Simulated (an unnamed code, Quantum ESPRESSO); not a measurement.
# RbBr (Pm-3m): phonons by linear response, part 4 of 4

Wanted: phonon bands, density of states and zone-centre response of RbBr (Pm-3m).

Quantum ESPRESSO 7.5; DFT LDA, scalar-relativistic, plane waves, JTH PAW pseudopotentials.

So far. Step 12 (The LO-TO splitting (1 0 0)): The field moves one mode, from 89 to 130 cm⁻¹; the others stay. Step 14 (A changed mass): The top of the path falls from 130 to 112 cm⁻¹, a ratio of 0.86; a mode of that atom alone would give 0.71.

## Step 15: Cross-check with the unnamed code

The same cell goes through another code, with its own cutoff. The potentials differ. Its k mesh is centred on Γ.

This step: DFT LDA, scalar-relativistic, plane waves, PseudoDojo norm-conserving pseudopotentials (unnamed code).

Contents of input.yaml:

```yaml
crystal:
  lattice:
    - [3.9782632111, 0.0, 0.0]
    - [0.0, 3.9782632111, 0.0]
    - [0.0, 0.0, 3.9782632111]
  atoms:
    - { symbol: Rb, position: [0.0, 0.0, 0.0] }
    - { symbol: Br, position: [0.5, 0.5, 0.5] }
kpoints:
  mp_grid: { grid: [6, 6, 6] }
hamiltonian:
  xc: lda
  pseudopotentials: { kind: nc, accuracy: standard }
scf:
  occupations: { method: fixed }
output:
  eigenvalues: true
phonons:
  method: dfpt
  dielectric: true
  rigid_motions: translations
  qmesh: [2, 2, 2]
  temperatures: { t_max: 1000, t_step: 50 }
  qpath:
    path:
      - [[0.0, 0.0, 0.0], [0.0, 0.5, 0.0], [0.5, 0.5, 0.0], [0.0, 0.0, 0.0], [0.5, 0.5, 0.5], [0.0, 0.5, 0.0]]
      - [[0.5, 0.5, 0.5], [0.5, 0.5, 0.0]]
    npoints: 12
```

Started as:

```sh
$ dft run input.yaml --threads 2 --pin off --max-ram 4096MiB --backend cpu --events-out ev --progress --plain --runs-dir out
```

What it wrote:

```text
Engine: dft, aarch64-unknown-linux-gnu
Pseudopotentials: kind: nc
Pseudopotential: Rb, nc, valence charge 9, recommended cutoff 571.439111 eV (normal), Rb.nc.paw (PseudoDojo's, or run here from an input of PseudoDojo's; its table is named by hamiltonian.pseudopotentials.accuracy)
Pseudopotential: Br, nc, valence charge 7, recommended cutoff 598.650497 eV (normal), Br.nc.paw (PseudoDojo's, or run here from an input of PseudoDojo's; its table is named by hamiltonian.pseudopotentials.accuracy)
Functional definition: SPW92
  exchange = slater_x
  correlation = pw_c
Crystal: 2 atoms, lattice volume = 62.962 Å³
Basis set: ecut = 598.650497 eV, 2103 PW (Γ), exchange–correlation on 64×64×64 points (8 copies of the dense FFT grid, shifted against one another)
Bands: 12, of which v1, the nominal top of the filled ones, is band 8 counted from 1 (7 counted from 0)
Symmetry: 48 space group operations
k-points: 40 of 216 (irreducible under 8 space group operations, time reversal used)
Non-local potential: Rb, projectors of the file, l = 0: 2, l = 1: 2, l = 2: 2
Non-local potential: Br, projectors of the file, l = 0: 2, l = 1: 2, l = 2: 2
Initial density: superposition of atomic densities (chi_scale 0.1, normalization cell, long waves kept (reshape's long-wave potential 0.00 eV rms))
Initial wavefunctions: pseudopotential atomic-orbital guess
Functional: x = slater, c = lda
SCF iter   1: F=—  HF=-1171.212087 eV  |F-HF|=—  |Δ(HF+E_count)|=         —  Δρ=3.28e-2  dr2=1.32e0  ethr=3.10e-3  ⟨swp⟩=5.5  Hψ=2871  notcnv=0  defer=16
preconditioner: auto → none  [insulator: Δε(μ)=3.018 eV  Ē_g=13.301 eV  n_scr=6 (ndim 8)  ℏωp=17.5 eV  f_vac=0.000  ε∞_Penn≈2.7]
SCF iter   2: F=—  HF=-1170.650566 eV  |F-HF|=—  |Δ(HF+E_count)|=   5.62e-1  Δρ=7.20e-3  dr2=4.43e-2  ethr=3.10e-3  ⟨swp⟩=3.0  Hψ=1349  notcnv=0  defer=37
SCF iter   3: F=—  HF=-1170.640409 eV  |F-HF|=—  |Δ(HF+E_count)|=   1.02e-2  Δρ=2.97e-3  dr2=4.95e-3  ethr=2.77e-4  ⟨swp⟩=2.0  Hψ=706  notcnv=0  defer=72
SCF iter   4: F=—  HF=-1170.640281 eV  |F-HF|=—  |Δ(HF+E_count)|=   1.29e-4  Δρ=6.79e-4  dr2=2.28e-4  ethr=3.10e-5  ⟨swp⟩=3.0  Hψ=699  notcnv=0  defer=74
SCF iter   5: F=—  HF=-1170.640327 eV  |F-HF|=—  |Δ(HF+E_count)|=   4.64e-5  Δρ=4.18e-5  dr2=1.23e-6  ethr=1.43e-6  ⟨swp⟩=2.1  Hψ=618  notcnv=0  defer=74
SCF iter   6: F=—  HF=-1170.640325 eV  |F-HF|=—  |Δ(HF+E_count)|=   1.91e-6  Δρ=8.88e-6  dr2=7.07e-8  ethr=7.66e-9  ⟨swp⟩=2.5  Hψ=808  notcnv=0  defer=14
SCF iter   7: F=—  HF=-1170.640325 eV  |F-HF|=—  |Δ(HF+E_count)|=   2.08e-8  Δρ=1.82e-6  dr2=2.50e-9  ethr=4.42e-10  ⟨swp⟩=2.1  Hψ=606  notcnv=0  defer=14
SCF iter   8: F=-1170.640325 eV  HF=-1170.640325 eV  |F-HF|=2.71e-11  |Δ(HF+E_count)|=  9.59e-10  Δρ=2.09e-7  dr2=3.52e-11  ethr=1.00e-12  ⟨swp⟩=10.9  Hψ=3784  notcnv=0
SCF 1 converged in 8 iterations: F = -1170.640325 eV  dr2 = 3.52e-11
DFPT response loops at Γ: preconditioner auto → none (the input reference at scf.mixing.eps_inf says where Resta's filter doesn't serve); β = 0.50; Broyden in place of MSR1
── the response to a field inside a basis, on 6×6×6 k-points: an SCF that follows is theirs, and a resumed run solves both again ──
Bands: 9, of which v1, the nominal top of the filled ones, is band 8 counted from 1 (7 counted from 0)
k-points: 10 of 216
Initial density: handed on by an earlier stage of this run
Initial wavefunctions: pseudopotential atomic-orbital guess (no wavefunctions were taken with the density)
Eigensolver: Dense (10 Hₖ)
SCF iter   1: F=—  HF=-1170.640298 eV  |F-HF|=—  |Δ(HF+E_count)|=         —  Δρ=6.77e-5  dr2=4.29e-7  ethr=1.00e-1
preconditioner: auto → none  [insulator: Δε(μ)=4.857 eV  Ē_g=12.275 eV  n_scr=6 (ndim 8)  ℏωp=17.5 eV  f_vac=0.000  ε∞_Penn≈3.0]
SCF iter   2: F=-1170.640298 eV  HF=-1170.640298 eV  |F-HF|=1.61e-7  |Δ(HF+E_count)|=   4.48e-7  Δρ=3.39e-5  dr2=8.26e-8  ethr=2.68e-9
SCF 1 converged in 2 iterations: F = -1170.640298 eV  dr2 = 8.26e-8
DFPT response loops at Γ: mixed as the last ones told, above
NSCF: frozen V_eff on 20 k-points
NSCF: frozen V_eff on 128 k-points
DFPT response loops at q = (0, 0, -0.5) (fractional): preconditioner auto → Resta (q_TF=auto, 2.171 Å⁻¹)  ε∞=3.8 (no band partly filled); β = 1.00, the filter's whole step (`scf.mixing.beta` (0.50) is not read by the response loops at its default; to damp them type it under 1.00, their step now; it binds the ground state too); Broyden in place of MSR1
NSCF: frozen V_eff on 128 k-points
DFPT response loops at q = (0, -0.5, -0.5) (fractional): preconditioner auto → none (the input reference at scf.mixing.eps_inf says where Resta's filter doesn't serve); β = 0.50; Broyden in place of MSR1
NSCF: frozen V_eff on 80 k-points
DFPT response loops at q = (-0.5, -0.5, -0.5) (fractional): mixed as the last ones told, above
SCF converged after 8 iterations
Free energy (F): -1170.640325 eV
Harris-Foulkes:  -1170.640325 eV  (|F-HF|=2.71e-11)
Internal energy: -1170.640325 eV  (E = F + TS)
E sigma→0 (E₀):  -1170.640325 eV
Fermi energy:    3.468172 eV
--- Per-component energies (eV) ---
  E_band       = -79.215284
  E_kinetic    = 318.853598
  E_local      = -487.759565  (includes V_loc(G=0)·N_el)
  E_nonlocal   = 30.115914
  E_hartree    = 151.963236
  E_xc         = -333.406363
  E_vxc        = -244.351819  (∫ρ·V_xc dr)
  E_ewald      = -850.407145
  E_smearing   = -0.000000  (= −TS)
  E_closure    = 0.000000  (closes the sum)
  Σ components = -1170.640325   (vs F -1170.640325, Δ=0.00e0)
--- Band table (eV; the first three rows and the last of 40) ---
  k-point 0: bands = [... 4 lower, -5.3893, 3.3123, 3.3123, 3.3123, 7.5450, 8.6337, 8.6337, 13.5885]
  k-point 1: bands = [... 4 lower, -5.3704, 2.6739, 3.2778, 3.2778, 8.2954, 8.8624, 9.3746, 13.4371]
  k-point 2: bands = [... 4 lower, -5.3320, 1.7425, 3.2056, 3.2056, 9.5025, 9.7416, 10.8880, 13.0107]
  k-point 39: bands = [... 4 lower, -5.7097, 1.7898, 1.7898, 1.7898, 11.8278, 11.8278, 11.8278, 13.2094]
--- Phonons (Γ-DFPT): 2 representative perturbations + reference, on 40 of 216 k-points (Σ response iterations 6) ---
  k mesh reduced under 8 symmetry operations, with k and −k counted as one. Each operation leaves every solved perturbation unchanged. A smaller set is not considered because the run solves the response to a homogeneous field
  ASR residual: 2.449e-4 → 0.000e0 eV/Å²; symmetrization residual: 7.121e-6 eV/Å²
  ASR residual per site (eV/Å²): 1.53e-4 2.45e-4
  Γ frequencies (cm⁻¹): 0.00 0.00 0.00 86.61 86.61 86.61
  ε∞ (high-frequency dielectric tensor):
        3.151700    -0.000000     0.000000
       -0.000000     3.151700     0.000000
        0.000000     0.000000     3.151700
  ε⁰ (static dielectric tensor: ions relaxed, cell fixed):
        6.956840    -0.000000     0.000000
       -0.000000     6.956840     0.000000
        0.000000     0.000000     6.956840
  ε⁰ − ε∞ (ionic part):
        3.805140     0.000000     0.000000
        0.000000     3.805140     0.000000
        0.000000     0.000000     3.805140
  softest optical mode at Γ: 86.61 cm⁻¹; the repairs (sum rule, projections) moved no ω² at Γ by more than (0.99 cm⁻¹)²
  Born effective charges Z* (e; rows j = field, columns β = displacement):
    site 0:
         1.22812    0.00000    0.00000
         0.00000    1.22812    0.00000
         0.00000   -0.00000    1.22812
    site 1:
        -1.22812   -0.00000    0.00000
        -0.00000   -1.22812    0.00000
         0.00000    0.00000   -1.22812
  Z* charge neutrality: 3.839e-3 e pre-enforcement
  solved inside a basis spanned on kpoints, on 6×6×6 k-points, its susceptibility summed on 10×10×10: ε∞ is read to err by 8.0e-3, Z* by 1.2e-2 e (field_mesh: kpoints solves on kpoints); Z* is corrected for what the basis lacks
  optical modes at Γ without the LO–TO term, one row a degenerate level:
      ω (cm⁻¹)  modes    IR ((D/Å)²/amu)
         86.61      3             2.5279
  optical modes at Γ + LO–TO along q̂ = [1.0000, 0.0000, 0.0000]:
      ω (cm⁻¹)  modes    IR ((D/Å)²/amu)
         86.61      2             1.6853
        128.68      1             0.8426
  optical modes at Γ + LO–TO along q̂ = [0.0000, 1.0000, 0.0000]:
      ω (cm⁻¹)  modes    IR ((D/Å)²/amu)
         86.61      2             1.6853
        128.68      1             0.8426
  optical modes at Γ + LO–TO along q̂ = [0.0000, 0.0000, 1.0000]:
      ω (cm⁻¹)  modes    IR ((D/Å)²/amu)
         86.61      2             1.6853
        128.68      1             0.8426
--- Phonons (arbitrary-q DFPT): 4 irreducible q on the 2×2×2 mesh ---
  q = [0.0000, 0.0000, 0.0000] (star 1, of the zone-centre solve; hermiticity 1.25e-5, symmetrization 2.03e-14): 0.00 0.00 0.00 86.61 86.61 86.61
  q = [0.0000, 0.0000, -0.5000] (star 3, 4 solved perturbations in 208 linear systems a pass and spin channel, the states on 64 of 216 k-point pairs; hermiticity 3.94e-10, symmetrization 2.22e-10): 56.25 56.25 63.31 63.31 102.86 103.34
  q = [0.0000, -0.5000, -0.5000] (star 3, 4 solved perturbations in 208 linear systems a pass and spin channel, the states on 64 of 216 k-point pairs; hermiticity 2.43e-6, symmetrization 1.31e-10): 52.27 57.19 64.69 64.69 102.77 102.77
  q = [-0.5000, -0.5000, -0.5000] (star 1, 2 solved perturbations on 40 of 216 k-point pairs; hermiticity 6.07e-11, symmetrization 8.32e-11): 78.54 78.54 78.54 90.45 90.45 90.45
  sum rule: each row above includes the acoustic sum rule's correction from the zone centre's row sums; it moved no ω² by more than (0.91 cm⁻¹)²
  mesh force constants: q→R imaginary residual 1.56e-17; ASR residual 2.449e-4 → 0.000e0 eV/Å²; symmetrization residual 1.554e-15 eV/Å²
  interpolated dispersion: 75 rows × 6 modes
  density of states and harmonic sums: on the 16×16×16 q-mesh, interpolated from the force constants of a 2×2×2 supercell (with the dipole–dipole term)
  largest difference from the sums on the solved wave vectors: F 9.13e-2 eV, S 1.24e-4 and C_V 3.22e-5 eV/K
  zero-point energy: 0.027762 eV/cell   skipped modes (ω ≤ 0): 3   left out of the sums: 1.22e-4 of the cell's modes: C_V's classical limit lies that fraction below 3 k_B per atom; for a crystal, a wire or a layer, F and S can be off by more, and a phonons.interpolated_qmesh denser along its periods is the remedy for the sampling
```

Run time: 31 s. Hardware: 2 threads of Arm Neoverse V1, shared host; peak memory 0.46 GiB.

This step gave:

| Property | Result |
| --- | --- |
| gap on the k-mesh | 4.077 eV |
| sum-rule residual before enforcement | 2.45e-4 eV/Å² |
| miss of the charge sum rule | 0.003839 e |
| estimated error of the dielectric tensor | 0.008030 |
| estimated error of the Born charges | 0.01220 e |
| mean frequency | 74.6 cm⁻¹ |
| Debye temperature (second moment) | 144 K |
| logarithmic mean frequency | 71.3 cm⁻¹ |
| highest optical zone-centre mode (no LO-TO term) | 86.61 cm⁻¹ |
| lowest optical zone-centre mode | 86.61 cm⁻¹ |
| mean high-frequency dielectric constant | 3.152 |
| largest Born charge in size (third of the trace) | 1.228 e |
| mean static dielectric constant | 6.957 |
| highest mode moved by the LO-TO term | 128.7 cm⁻¹ |

Transverse modes. Infrared lines, with heights relative to the strongest:

| position (cm⁻¹) | label | IR intensity ((D/Å)²/amu), degenerate modes summed, relative |
| --- | --- | --- |
| 87 | T1u | 100 |

## Step 16: Side by side: QE JTH and the unnamed code, PseudoDojo

Numbers from this step:

```
root-mean-square difference             : 1.6 cm⁻¹
largest difference                      : 2.27 cm⁻¹
root-mean-square difference on the path : 1.4 cm⁻¹
largest difference on the path          : 2.3 cm⁻¹
```

The 12 of 21 modes that differ most. Frequencies side by side:

| q (reciprocal lattice) | mode | QE JTH (cm⁻¹) | unnamed code, PseudoDojo (cm⁻¹) |
| --- | --- | --- | --- |
| 0 0 0 | 4 | 88.85 | 86.61 |
| 0 0 0 | 5 | 88.85 | 86.61 |
| 0 0 0 | 6 | 88.85 | 86.61 |
| 0 0 -0.5 | 1 | 57.85 | 56.25 |
| 0 0 -0.5 | 2 | 57.85 | 56.25 |
| 0 0 -0.5 | 3 | 64.86 | 63.31 |
| 0 0 -0.5 | 4 | 64.86 | 63.31 |
| 0 -0.5 -0.5 | 1 | 53.92 | 52.27 |
| 0 -0.5 -0.5 | 2 | 59.01 | 57.19 |
| 0 -0.5 -0.5 | 5 | 105 | 102.8 |
| 0 -0.5 -0.5 | 6 | 105 | 102.8 |
| -0.5 -0.5 -0.5 | 1 | 79.93 | 78.54 |

The two runs side by side. Further quantities:

| quantity | QE JTH | unnamed code, PseudoDojo |
| --- | --- | --- |
| mean ε∞ | 3.148 | 3.152 |
| largest Born charge in size (e; the first before, the second after the charge sum rule) | 1.225 | 1.228 |

At the solved wavevectors the largest difference (acoustic modes at Γ apart) is 2 % of the highest mode.

## Step 17: Outcome

* space group after relaxation: Pm-3m
* volume per atom: 31.5 Å³
* gap on the k-mesh: 4.06 eV
* highest optical zone-centre mode (no LO-TO term): 88.8 cm⁻¹
* highest mode moved by the LO-TO term: 129.9 cm⁻¹
* mean high-frequency dielectric constant: 3.15
* largest Born charge in size (third of the trace): 1.22 e
* mean static dielectric constant: 6.74
* q mesh: 2×2×2
* lowest mode on the q mesh (acoustic ones at the zone centre apart): 53.9 cm⁻¹
* zero-point energy per atom: 14.1 meV
* heat capacity at 300 K: 24.6 J/(mol atoms K)
* vibrational entropy at 300 K: 51.4 J/(mol atoms K)
* imaginary modes on the q mesh: none
* largest difference from the unnamed code, PseudoDojo: 2.27 cm⁻¹

What this shows: RbBr (Pm-3m) is dynamically stable on the 2×2×2 mesh; its spectrum reaches 130 cm⁻¹. At the LDA level the optical modes of RbBr (Pm-3m) at the zone centre (no LO-TO term) lie at 89 cm⁻¹. Along the directions run, the highest mode that the macroscopic field moves lies at 130 cm⁻¹. Lattice motion raises the mean dielectric constant from 3.148 to 6.740. The Born charge of Br is -1.225 e against a formal charge of -1, somewhat above it. The Lyddane-Sachs-Teller relation holds: (ωLO/ωTO)² is 2.14 and ε₀/ε∞ is 2.14. QE JTH and the unnamed code, PseudoDojo differ by 1.6 cm⁻¹ in the root mean square and by 2.3 cm⁻¹ at most, 2.2 % of the highest mode compared (acoustic modes at Γ left out; ph.x's values are those before the sum rule); the two use different potentials, and the cell was not relaxed for the second set. These are harmonic frequencies at zero temperature: anharmonic shifts and linewidths and thermal expansion are left out. The q mesh stands for a supercell only 8.0 Å across, so branches between the solved wavevectors are rough. The structure comes from a database and need not be the phase that is stable at ambient conditions.

[Host names and launcher messages were left out of these logs when they were recorded.]

[Logs are printed without paths, hosts, clocks, repeated set-up lines and the standing remarks that a program may print on its own settings, such as how far it seeks lower states.]

[Hosts, paths, dates, database ids (printed as entryN), source tags and the programs' standing remarks are cut or masked in the printed files.]
